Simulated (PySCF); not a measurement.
Gas-phase reaction: 3 AlH + 3 C3H8 ⇌ 3 AlH(CH3)2 + C3H6 (propylene)

Computed with PySCF and rigid-rotor harmonic-oscillator thermochemistry at 1 bar. † marks an energy on the PBE0/def2-TZVP geometry and frequencies; other levels use their own. MP2 and CCSD(T) freeze the core. 6-31G* has spherical d functions here. All species are closed-shell singlets. B3LYP is the form with VWN-RPA correlation. Methyl groups turn as free rotors in AlH(CH3)2. AlH(CH3)2: computed as isolated molecules; such fragments, hydroxides, amides, oligomers or adducts are transient or little studied in the gas. MP2 isn't extrapolated to the basis-set limit; its ΔH°(298 K) is -370.6 kJ in def2-SVP and -431.2 kJ in def2-TZVPP. CCSD(T) isn't extrapolated to the basis-set limit; its ΔH°(298 K) is -311.3 kJ in def2-SVP and -382.6 kJ in def2-TZVPP. The harmonic model lacks anharmonicity and excited electronic states, which grow with temperature; levels with a mode under 35 cm⁻¹ are left out. Internal rotation in C3H8, C3H6 (propylene) is treated as a harmonic vibration of one conformer, which makes the entropy rough.

ΔH° and ΔS° at 298 K: B3LYP/def2-TZVP† -390 kJ, -171 J/K; CCSD(T)/def2-TZVPP† -383 kJ, -171 J/K; HF/6-31G* -284 kJ, -174 J/K; MP2/def2-SVP† -371 kJ, -171 J/K; PBE/def2-TZVP† -405 kJ, -171 J/K.

**Question.** With the heat capacities included, give log10 K (1 bar) at 500, 1200, 1600, 2000, 2500 K from B3LYP/def2-TZVP†, CCSD(T)/def2-TZVPP†, HF/6-31G*, MP2/def2-SVP†, PBE/def2-TZVP†.

**Answer.** 
```tsv
T (K)	B3LYP/def2-TZVP†	CCSD(T)/def2-TZVPP†	HF/6-31G*	MP2/def2-SVP†	PBE/def2-TZVP†
500	32.0	31.2	20.7	30.0	33.5
1200	8.9	8.6	4.0	8.1	9.5
1600	4.9	4.6	1.2	4.2	5.3
2000	2.4	2.2	-0.6	1.9	2.8
2500	0.5	0.3	-2.0	0.1	0.8
```
